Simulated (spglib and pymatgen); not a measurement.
Space group I4/mmm (No. 139); a = 4.0175 Å, b = 4.0175 Å, c = 11.9271 Å, α = 90.00°, β = 90.00°, γ = 90.00°

```tsv
atom	site	symmetry	x	y	z
Eu	2a	4/mmm	0.0000	0.0000	0.0000
As	4e	4mm	0.0000	0.0000	0.3675
Rh	4d	-4m2	0.0000	0.5000	0.2500
```

Task: Expand the sites to the full conventional cell.

Result: 10 atoms, in fractional coordinates:

| atom | x | y | z |
|---|---|---|---|
| Eu | 0.0000 | 0.0000 | 0.0000 |
| Eu | 0.5000 | 0.5000 | 0.5000 |
| As | 0.0000 | 0.0000 | 0.3675 |
| As | 0.0000 | 0.0000 | 0.6325 |
| As | 0.5000 | 0.5000 | 0.1325 |
| As | 0.5000 | 0.5000 | 0.8675 |
| Rh | 0.0000 | 0.5000 | 0.2500 |
| Rh | 0.0000 | 0.5000 | 0.7500 |
| Rh | 0.5000 | 0.0000 | 0.2500 |
| Rh | 0.5000 | 0.0000 | 0.7500 |

Coordinates from mp-638841 of the Materials Project (computed, not measured). By spglib and pymatgen, symprec 0.01 Å.
